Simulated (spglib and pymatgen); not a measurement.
Dy$_{5}$(SiB$_{4}$)$_{2}$ in P4/mbm

```cif
data_B16Dy10Si4
_chemical_formula_sum 'Dy10 Si4 B16'
_space_group_name_H-M_alt 'P4/mbm'
_space_group_IT_number 127
_space_group_name_Hall '-P 4 2ab'
_cell_length_a 7.22185
_cell_length_b 7.22185
_cell_length_c 8.09446
_cell_angle_alpha 90.000
_cell_angle_beta 90.000
_cell_angle_gamma 90.000
loop_
_atom_site_label
_atom_site_type_symbol
_atom_site_symmetry_multiplicity
_atom_site_Wyckoff_symbol
_atom_site_fract_x
_atom_site_fract_y
_atom_site_fract_z
_atom_site_occupancy
Dy1 Dy 8 k 0.18079 0.31921 0.22368 1
Dy2 Dy 2 b 0.50000 0.50000 0.50000 1
Si1 Si 4 h 0.38511 0.11489 0.50000 1
B1 B 8 i 0.17204 0.03924 0.00000 1
B2 B 4 g 0.40923 0.09077 0.00000 1
B3 B 4 e 0.00000 0.00000 0.16153 1
```

### Question
What layers does a cut along (001) meet, and what is the surface unit cell?

### Answer
Surface mesh 7.222 Å × 7.222 Å, angle 90.0°, area 52.16 Å². The stacking repeats (up to a lateral shift) every 8.094 Å. Layers (atoms within 0.1 Å grouped), per mesh:

| layer | height (Å) | atoms | gap to next (Å) |
|---|---|---|---|
| 1 | 0.00 | Dy2 Si4 | 2.24 |
| 2 | 2.24 | Dy4 | 0.50 |
| 3 | 2.74 | B2 | 1.31 |
| 4 | 4.05 | B12 | 1.31 |
| 5 | 5.35 | B2 | 0.50 |
| 6 | 5.86 | Dy4 | 2.24 |

The structure is the DFT-relaxed one (GGA, GGA+U or r2SCAN) of Materials Project entry mp-1212823. (spglib and pymatgen; tolerance 0.01 Å.)
